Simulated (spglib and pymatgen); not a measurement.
Space group Pnma (No. 62); a = 7.218 Å, b = 5.329 Å, c = 9.861 Å, α = β = γ = 90.00°

```tsv
atom	site	symmetry	x	y	z
Yb	4c	.m.	0.1686	0.2500	0.0671
Yb	4c	.m.	0.0316	0.2500	0.6987
Tl	4c	.m.	0.2278	0.2500	0.3879
```

Problem. What layers does a cut along (001) meet, and what is the surface unit cell?

Solution. Surface mesh 5.329 Å × 7.218 Å, angle 90.0°, area 38.47 Å². The stacking repeats (up to a lateral shift) every 9.861 Å. Layers (atoms within 0.1 Å grouped), per mesh:

```tsv
layer	height (Å)	atoms	gap to next (Å)
1	0.00	Yb	0.44
2	0.44	Tl	0.85
3	1.30	Yb	1.01
4	2.31	Yb	0.85
5	3.16	Tl	0.44
6	3.61	Yb	1.32
7	4.93	Yb	0.44
8	5.37	Tl	0.85
9	6.23	Yb	1.01
10	7.24	Yb	0.85
11	8.09	Tl	0.44
12	8.54	Yb	1.32
```

The structure is the DFT-relaxed one (GGA, GGA+U or r2SCAN) of Materials Project entry mp-569605. Analysis: spglib and pymatgen, 0.01 Å.
